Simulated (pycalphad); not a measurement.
# Phase fractions of Cu-4.62Y (at.%)

Source of the numbers: pycalphad with the COST 507 light-alloy database (1999); pressure 1 atm. The database dates from 1999; later assessments differ in places, in temperatures and in the compounds included. Phase fractions are per mole of atoms. Kinetics are ignored, which matters at the lower temperatures.

| T (K) | LIQUID | FCC_A1 | CU6Y |
|---|---|---|---|
| 1325 | 1.000 | - | - |
| 1250 | … | … | - |
| 1175 | 0.531 | 0.469 | - |
| 1100 | - | 0.645 | 0.355 |
| 1025 | - | 0.649 | 0.351 |
| 950 | - | 0.654 | 0.346 |
| 875 | - | 0.658 | 0.342 |
| 800 | - | … | … |
| 725 | - | 0.668 | 0.332 |
| 650 | - | 0.672 | 0.328 |
| 575 | - | 0.677 | 0.323 |
| 500 | - | 0.682 | 0.318 |

### Question
What belongs in the gaps?

### Answer

- 1250, LIQUID: 0.775
- 1250, FCC_A1: 0.225
- 800, FCC_A1: 0.663
- 800, CU6Y: 0.337

Database names, with the compositions (at.%) that they take in these runs: CU6Y: Cu 85-87 Y 13-15. FCC_A1 is fcc.
